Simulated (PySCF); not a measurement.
Stepwise substitution at one centre (Al H-SiH3). Gas-phase values, no solvent. Strings in code marks are SMILES.

The S1 excitation (TDA) from two functionals at the same geometries (B3LYP-D3(BJ)/def2-TZVP), both in PySCF: PBE-D3(BJ)/def2-TZVP and B3LYP-D3(BJ)/def2-TZVP. B3LYP has the VWN-RPA correlation part, as in Gaussian. Excitations are Tamm–Dancoff values on a coarser integration grid. The basis has no diffuse functions, so Rydberg states are missing or too high.

```tsv
species	PBE-D3(BJ)/def2-TZVP (eV)
1 of 3 H replaced by SiH3 (`[AlH2][SiH3]`)	3.91
2 of 3 H replaced by SiH3 (`[SiH3][AlH][SiH3]`)	3.36
3 of 3 H replaced by SiH3	3.14
```

Question: What does B3LYP-D3(BJ)/def2-TZVP give for each?

Answer: 
- 1 of 3 H replaced by SiH3 (`[AlH2][SiH3]`): 4.12
- 2 of 3 H replaced by SiH3 (`[SiH3][AlH][SiH3]`): 3.54
- 3 of 3 H replaced by SiH3: 3.37
Over these rows, drawn at random from the members with no instability flagged (it was tested for open shells, ions and some series alone), PBE minus B3LYP-D3(BJ): mean -0.21 eV, from -0.22 eV to -0.18 eV.
